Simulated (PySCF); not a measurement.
Constitutional and geometric isomers with formula C2H2O2. All species are isolated molecules in the gas phase. One relaxed conformer stands for each flexible species; it need not be the lowest. Strings in code marks are SMILES.

All values below come from PBE-D3(BJ)/def2-TZVP // r2SCAN-D4/def2-TZVP (PySCF 2.14.0). All candidates: neutral, multiplicity 1. Delta-SCF ions had no search for a lower state. Excitations are Tamm–Dancoff values on a coarser integration grid. The basis has no diffuse functions, so Rydberg states are missing or too high.

```
Item                                      Value
--------------------------------------  -------
vertical ionisation energy (Delta-SCF)  9.15 eV
HOMO–LUMO gap                           2.77 eV
S1 excitation (TDA)                     2.94 eV
```

Problem. Which member has these values?
(A) `O=C1CO1`
(B) `O=C=CO`
(C) `O=CC=O` (O–C–C–O torsion 180°)

Solution. B, `O=C=CO`. The others give `O=C1CO1`: 10.76 eV, 5.46 eV, 5.69 eV; `O=CC=O` (O–C–C–O torsion 180°): 9.92 eV, 1.96 eV, 2.21 eV
